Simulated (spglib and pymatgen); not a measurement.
Simulated powder pattern, Cu Kα1, λ = 1.54056 Å (kinematic, ideal powder, no thermal factors, no anomalous dispersion; the 14 strongest lines at most, above 1 %, up to 2θ = 90°):

```csv
2θ (°),I/Imax (%)
12.87,23
18.50,27
20.30,28
28.05,23
28.24,25
29.34,21
29.71,75
29.84,100
30.65,18
31.46,22
32.86,19
33.01,17
33.79,23
35.28,20
```

Task: Pick the candidate that matches the pattern.
A) V4Zn3(PO4)6, P-1 (No. 2), a = 6.4429 Å, b = 7.9894 Å, c = 9.5081 Å, α = 105.71°, β = 108.48°, γ = 101.10°
B) Zn2PHO5, Pnnm (No. 58), a = 8.2136 Å, b = 8.3960 Å, c = 6.0625 Å, α = β = γ = 90.00°
C) NaVPO5, P2₁/c (No. 14), a = 6.4973 Å, b = 8.4273 Å, c = 6.9857 Å, α = γ = 90.00°, β = 114.76°
D) KVPO5, P2₁2₁2₁ (No. 19), a = 7.4724 Å, b = 7.7535 Å, c = 8.5429 Å, α = β = γ = 90.00°

Result: A, V4Zn3(PO4)6, P-1 (No. 2), a = 6.4429 Å, b = 7.9894 Å, c = 9.5081 Å, α = 105.71°, β = 108.48°, γ = 101.10°

Other candidates: NaVPO5, DFT-relaxed, Materials Project mp-19291; Zn2PHO5, DFT-relaxed, Materials Project mp-24004; KVPO5, DFT-relaxed, Materials Project mp-559431.

Coordinates from mp-18097 of the Materials Project (computed, not measured). (spglib and pymatgen; tolerance 0.01 Å.)
